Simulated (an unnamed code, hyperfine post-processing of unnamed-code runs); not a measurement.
# NaCrF4: working out a paramagnetic 23Na shift

A spin-polarised calculation (DFT, r2SCAN, plane-wave PAW, default files (PAW set soft_2), collinear spin, scalar-relativistic; the unnamed code) with all Cr moments parallel (S = 1.5 each) puts a spin density ρ↑ − ρ↓ of 0.03329 e/Å³, counted along the moments, at one Na nucleus (5 Cr through links of 101 to 107° (4), 119 to 121° (2) and 139° (1)). Take g = 2, spin-only moments and Θ = 0 K (a pure Curie law); γ/2π of 23Na is 11.2688 MHz/T.

**Task.** Find the contact field, the hyperfine constant and the contact shift at 320 K and 380 K, supposing that the crystal is a paramagnet with these local moments at both.

1. A spin density ρ_s carries a moment density μB ρ_s, and the contact field is B_c = (2μ₀/3) μB ρ_s. For 1 e/Å³ that is 7.769 T, so B_c = 0.2586 T.

2. With H = A S·I summed over the ions, A = γB_c/(2πS) = 11.2688 × 0.2586 / 1.5 = 1.94 MHz.

3. In a field B0 the paramagnet reaches only a fraction of saturation, M/M_sat = g μB (S + 1) B0 / [3 k_B (T − Θ)]. At 320 K this is 3.4985e-03 per tesla, or 0.822 % at 2.35 T.

4. The shift is that fraction of B_c over B0, so B0 drops out: δ = 0.2586 × 3.4985e-03 × 10⁶ = 905 ppm at 320 K.

5. At 380 K it scales by (320 − Θ)/(380 − Θ) = 0.842, to 762 ppm.

6. The sign says that the spin at the nucleus is parallel to the Cr moments, as where half-filled orbitals delocalise onto the site. Over this level and the 2 others of the session's ladder with the same moment and an open gap (any hybrids aside), the field runs from 0.259 to 0.333 T. Spin flips in this cell gave a rough Θ of -44 K, not relied on, which would scale the first shift by 0.88. Orbital and pseudocontact parts are not included.

Wall times in the study that this comes from, which may hold more runs than are used here (unnamed code, NaCrF4, 24 atoms, k-mesh 3×4×3), all on 4 threads of AMD EPYC 9R14 (Zen 4), shared host:

| run | level | cutoff | runs | wall time |
| --- | --- | --- | --- | --- |
| relaxation of atoms and fields at the nuclei | r2SCAN, spin-polarised | 500 eV | 1 | 2.1 min |
| SCF and fields at the nuclei | r2SCAN, spin-polarised | 500 eV | 2 | 41 to 74 s each |
| SCF and fields at the nuclei | PBEsol+U, spin-polarised | 420 eV | 1 | 19 s |
| SCF and fields at the nuclei | PBEsol, spin-polarised | 420 eV | 1 | 14 s |

[Hosts, paths, dates, database ids (printed as entryN), source tags and the programs' standing remarks are cut or masked in the printed files.]
